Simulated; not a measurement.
# SiO2 (P2_1): the dielectric response by several routes

Aim: the electronic dielectric constant of SiO2 (P2_1) by perturbation theory, a sum over states and the RPA step of G0W0.

Method: linear response on LDA, plane waves, PAW.

Most raw output is cut from this account.

### Step 1. Set-up

Symmetry: P2_1, No. 4, monoclinic system. The conventional cell has a = 4.931 Å, b = 8.180 Å, c = 5.005 Å, α = 90.00°, β = 118.37°, γ = 90.00°. Si has 4 O at 1.60 to 1.61 Å nearest. Si has 4 O at 1.60 to 1.62 Å nearest. Nearest to O lie 2 Si at 1.61 to 1.62 Å. Nearest to O lie 2 Si at 1.60 Å. Nearest to O lie 2 Si at 1.61 Å. Nearest to O lie 2 Si at 1.61 Å. Farther neighbours and most contacts between anions are not listed.

Coordinates:

```cif
data_structure
_symmetry_space_group_name_H-M 'P2_1'
_symmetry_Int_Tables_number 4
_cell_length_a 4.9308
_cell_length_b 8.1797
_cell_length_c 5.0051
_cell_angle_alpha 90.000
_cell_angle_beta 118.368
_cell_angle_gamma 90.000
_cell_volume 177.63
loop_
_atom_site_label
_atom_site_type_symbol
_atom_site_symmetry_multiplicity
_atom_site_Wyckoff_symbol
_atom_site_fract_x
_atom_site_fract_y
_atom_site_fract_z
_atom_site_occupancy
Si1 Si 2 a 0.58146 0.93778 0.34949 1
Si2 Si 2 a 0.74575 0.56366 0.30622 1
O1 O 2 a 0.45118 0.94627 0.59022 1
O2 O 2 a 0.65078 0.75069 0.30944 1
O3 O 2 a 0.10911 0.54542 0.53410 1
O4 O 2 a 0.67750 0.51129 0.96944 1
```

The cell and positions are those that the Materials Project relaxed with its own functionals (PBE, PBE+U or r2SCAN), kept fixed.

### Step 2. Response to a homogeneous field

The response to a uniform field gives ε∞, a yardstick for the screening that GW builds on its mesh.

This step: dielectric response by perturbation theory, LDA, plane waves, PAW; PAW set soft_1.

input.yaml reads:

```yaml
crystal:
  lattice:
    - [4.9307837218, 0.0, 0.0]
    - [0.0, 8.17971366, 0.0]
    - [-2.3780493166, 0.0, 4.4040313598]
  atoms:
    - { symbol: Si, position: [0.58146214, 0.9377826, 0.34949101] }
    - { symbol: Si, position: [0.74575334, 0.56365971, 0.3062191] }
    - { symbol: Si, position: [0.41853786, 0.4377826, 0.65050899] }
    - { symbol: Si, position: [0.25424666, 0.06365971, 0.6937809] }
    - { symbol: O, position: [0.45117988, 0.94626616, 0.59021594] }
    - { symbol: O, position: [0.65077594, 0.75068899, 0.3094447] }
    - { symbol: O, position: [0.10910545, 0.54541515, 0.53409971] }
    - { symbol: O, position: [0.67750332, 0.51128639, 0.96943849] }
    - { symbol: O, position: [0.54882012, 0.44626616, 0.40978406] }
    - { symbol: O, position: [0.34922406, 0.25068899, 0.6905553] }
    - { symbol: O, position: [0.89089455, 0.04541515, 0.46590029] }
    - { symbol: O, position: [0.32249668, 0.01128639, 0.03056151] }
kpoints:
  mp_grid: { grid: [6, 4, 6] }
hamiltonian:
  xc: lda
  pseudopotentials: { kind: paw, paw: { folder: soft_1 }, xc_functional: pbe }
scf:
  occupations: { method: fixed }
dielectric: {}
```

Launch:

```
$ dft run input.yaml --threads 3 --pin off --max-ram 92160MiB --backend cuda --events-out ev --progress --plain --runs-dir out --devices 1 --max-vram 13GiB
```

Wall time 36 s (1 × NVIDIA H100 80GB HBM3 (shared by 6 runs) with 3 threads of AMD EPYC 7R13 (Zen 3), shared host); peak memory 2.5 GiB; 80 s of CPU time.

One over ε∞ averages 0.44, above the quarter of exact exchange in PBE0, which should therefore fall short.

High-frequency dielectric tensor:

```
2.25 0.00 0.00
0.00 2.26 0.00
0.00 0.00 2.25
```

Born effective charge (e), principal values of the symmetric part by kind of site:

```
atom  atoms with these values    low  middle   high   mean
 Si1                        2   3.26    3.33   3.50   3.36
 Si2                        2   3.24    3.36   3.49   3.36
  O5                        2  -2.83   -1.11  -1.02  -1.66
  O6                        2  -3.16   -1.02  -1.01  -1.73
  O7                        2  -2.95   -1.08  -1.02  -1.68
  O8                        2  -2.89   -1.09  -1.00  -1.66
```

In full for Si2:

```
 3.34  0.14  0.26
-0.37  3.38  0.02
-0.19 -0.01  3.36
```

### Step 3. Independent-particle spectrum

The independent-particle spectrum shows where the oscillator strength lies, before excitons and local fields.

This step: independent-particle optics on LDA, plane waves, PAW; PAW set soft_1.

input.yaml: that of step 2 with these lines changed.

```diff
@@ -25,2 +25,4 @@
   occupations: { method: fixed }
-dielectric: {}
+  n_extra_bands: 121
+output:
+  optics: { e_range: [0, 25], de: 0.1, sigma: 0.2 }
```

Elapsed: 90 s, on 1 × NVIDIA H100 80GB HBM3 (shared by 6 runs) with 3 threads; peak memory 4 GiB; 1.9 min of CPU time.

Numbers from this step:

```yaml
eps_infinity_without_local_fields_xx_yy_zz: 2.388, 2.395, 2.378
electrons_in_the_f_sum_xx_yy_zz: 45.65, 45.63, 45.65
bands_in_the_explicit_sum_the_static_value_is_completed_to_all_bands: 153
```

The sum gives ε∞ = 2.39, 2.40 and 2.38 without local fields.

The ε₂ has structure finer than the step of the table below, so its rows give means over 1 eV, whole bins alone (the curve runs from 0 to 25 eV). Peaks (eV: height): xx 9.4: 3.05, 13.0: 2.43, 14.4: 2.83; yy 9.5: 3.49, 12.0: 2.3, 14.7: 2.62; zz 10.0: 3.32, 11.4: 2.86, 15.3: 2.49.

Independent particles, no local fields, Gaussian width 0.2 eV. Table of ε₂ by photon energy; means over each step:

```
photon energy (eV)       xx       yy       zz
                 5   8.3e-6   9.8e-6   1.4e-5
                 6  0.00318  0.00447  0.00355
                 7   0.0958    0.101    0.103
                 8    0.721    0.730    0.712
                 9     2.20     2.20     1.73
                10     2.62     3.10     2.97
                11     2.08     1.96     2.48
                12     2.12     2.10     2.20
                13     2.17     1.82     1.62
                14     2.10     1.88     1.79
                15     2.18     2.36     2.34
                16     1.87     2.04     1.94
                17     1.60     1.59     1.71
                18     1.61     1.63     1.63
                19     1.34     1.18     1.28
                20    0.955    0.984     1.03
                21    0.924    0.850    0.842
                22    0.754    0.738    0.795
                23    0.633    0.634    0.669
                24    0.541    0.531    0.521
```

Independent particles, no local fields, Gaussian width 0.2 eV. Loss function against photon energy; read off at these points:

```
photon energy (eV)       xx       yy       zz
               5.0        0        0        0
               6.0   2.8e-4   3.2e-4   2.9e-4
               7.0  0.00324  0.00400  0.00358
               8.0   0.0477   0.0468   0.0492
               9.0   0.0919   0.0839   0.0798
              10.0    0.223    0.211    0.183
              11.0    0.274    0.286    0.218
              12.0    0.281    0.287    0.356
              13.0    0.290    0.329    0.326
              13.4    0.394    0.346    0.342
              14.0    0.258    0.253    0.274
              15.0    0.422    0.377    0.312
              16.0    0.512    0.446    0.475
              17.0    0.542    0.596    0.536
              18.0    0.571    0.584    0.568
              19.0    0.744    0.816    0.798
              20.0    0.962    0.915    0.914
              21.0    0.965     1.02     1.06
              22.0     1.27     1.12     1.08
              23.0     1.34     1.22     1.31
              23.2     1.37     1.24     1.39
              23.4     1.32     1.25     1.40
              24.0     1.28     1.25     1.34
              25.0     1.27     1.11     1.22
```

Independent particles, no local fields, Gaussian width 0.2 eV. ε₁ against photon energy:

```
photon energy (eV)      xx     yy     zz
                 0    2.36   2.37   2.35
                 1    2.37   2.38   2.36
                 2    2.40   2.41   2.39
                 3    2.45   2.46   2.44
                 4    2.53   2.54   2.52
                 5    2.66   2.67   2.65
                 6    2.88   2.90   2.86
                 7    3.33   3.36   3.30
                 8    3.81   3.87   3.72
                 9    4.46   4.53   4.21
                10    2.20   2.19   2.67
                11    1.80   1.74   2.29
                12    1.72   1.65   1.11
                13    1.57   1.50   1.53
                14    1.94   1.96   1.83
                15   0.903  0.864   1.36
                16   0.508  0.479  0.635
                17   0.638  0.578  0.543
                18   0.419  0.240  0.370
                19  0.0798  0.194  0.188
                20   0.273  0.288  0.209
                21   0.284  0.279  0.278
                22   0.244  0.331  0.337
                23   0.267  0.339  0.242
                24   0.357  0.381  0.343
                25   0.390  0.449  0.410
```

### Step 4. RPA screening from the G0W0 run

G0W0 replaces the xc potential by the self-energy, built once from these orbitals. Only a window of levels is corrected, while the sums run over the empty bands that the input names. This step takes PAW set soft_1 files.

This step: G0W0 on LDA, plane waves, PAW; PAW set soft_1.

input.yaml: that of step 3 with these lines changed.

```diff
@@ -19,3 +19,3 @@
 kpoints:
-  mp_grid: { grid: [6, 4, 6] }
+  mp_grid: { grid: [4, 2, 4] }
 hamiltonian:
@@ -25,4 +25,7 @@
   occupations: { method: fixed }
-  n_extra_bands: 121
-output:
-  optics: { e_range: [0, 25], de: 0.1, sigma: 0.2 }
+gw:
+  n_empty_bands: 974
+  ecut_chi: 180.0
+  qp_bands: [v4, c4]
+  qp_kpoints: band_edges
+  screening: { model: contour_deformation }
```

The job ended after 2.4 min (1 × NVIDIA H100 80GB HBM3 (shared by 6 runs) with 3 threads; peak memory 5.3 GiB).

This step gave:

| Item | Value |
| --- | --- |
| bands summed | 1006 |
| RPA ε∞ on this mesh (eigenvalues) | 2.175, 2.177, 2.182 |
| plane waves in the screening matrix | 985 |
| G0W0 gap on the mesh | 8.733 eV |
| k of the valence top | 0, 0, 0 |
| k of the conduction bottom | 0, 0, 0 |
| starting gap on the mesh | 5.511 eV |
| least direct G0W0 gap on the computed points | 8.733 eV |

The gap on the mesh goes from 5.51 eV to 8.73 eV, a correction of +3.22 eV. Between the two edge states, bare exchange in place of the xc potential would open the gap by 10.32 eV, and correlation takes back 7.10 eV.

Mean over the mesh in bins of 0.25 1/Å. The static inverse dielectric function, diagonal by length of q+G:

length of q+G (Å⁻¹), static inverse dielectric function, diagonal and a bar from the least value:
```
     0.36      0.480 
     0.52      0.496 #
     0.78      0.537 ###
     1.02      0.578 ######
     1.28      0.626 #########
     1.53      0.671 ###########
     1.75      0.710 ##############
     2.00      0.749 ################
     2.26      0.784 ##################
     2.51      0.813 ####################
     2.75      0.839 #####################
     3.00      0.860 #######################
     3.24      0.879 ########################
     3.50      0.896 #########################
     3.75      0.909 #########################
     4.00      0.920 ##########################
     4.25      0.930 ###########################
     4.50      0.939 ###########################
     4.75      0.946 ############################
     5.00      0.953 ############################
     5.25      0.960 ############################
     5.50      0.965 #############################
     5.75      0.971 #############################
     6.00      0.975 #############################
     6.25      0.979 ##############################
     6.50      0.983 ##############################
     6.75      0.986 ##############################
```

### Step 5. The values together

Times are wall times on 1 × NVIDIA H100 80GB HBM3 (shared by 6 runs) with 3 threads of AMD EPYC 7R13 (Zen 3), shared host, good to a factor of about two.

```
                                          method   mesh  ε∞, low  middle  high  mean     time
perturbation theory (local fields and xc kernel)  6×4×6     2.25    2.25  2.26  2.26     36 s
               sum over states (no local fields)  6×4×6     2.38    2.39  2.40  2.39     90 s
           RPA with local fields, on the GW mesh  4×2×4     2.18    2.18  2.18  2.18  2.4 min
```

### Step 6. Summary of results

```
perturbation theory (local fields and xc kernel) : 2.25, 2.25, 2.26
sum over states (no local fields)                : 2.38, 2.39, 2.40
RPA with local fields, on the GW mesh            : 2.18, 2.18, 2.18
```

Mean Born effective charge: Si1 3.36, Si2 3.36, O5 -1.66, O6 -1.73, O7 -1.68, O8 -1.66 e. Distinct peaks of the ε₂ (xx) stand at 9.4, 13.0 and 14.4 eV; the one at 9.4 eV is strongest. The loss function (xx) has its highest peak at 23.2 eV. The sum without local fields gives 2.39 in the mean against 2.26 by perturbation theory; local fields lower ε∞ and the xc kernel gives part of it back, though the sum also carries the error of its own mesh. The RPA values on the 4×2×4 mesh average 0.97 times those of perturbation theory (means 2.18 and 2.26). Without the xc kernel RPA should lie a little lower, as the mean does. LDA usually puts the gap too low, which tends to raise ε∞. Ions are clamped, so the lattice part of the static constant is not in these numbers.

[Paths, hosts, dates, memory and timing lines, banners, echoed tables and standing remarks are left out of the program output.]

[Logs are printed without paths, hosts, clocks, repeated set-up lines and the standing remarks that a program may print on its own settings, such as how far it seeks lower states.]

[Runs of the session that timed out or met a known fault of the program may be left out.]

[Cells called generated may have been cut or substituted from an entry of the Crystallography Open Database or the Materials Project.]

[Hosts, paths, dates, database ids (printed as entryN), source tags and the programs' standing remarks are cut or masked in the printed files.]
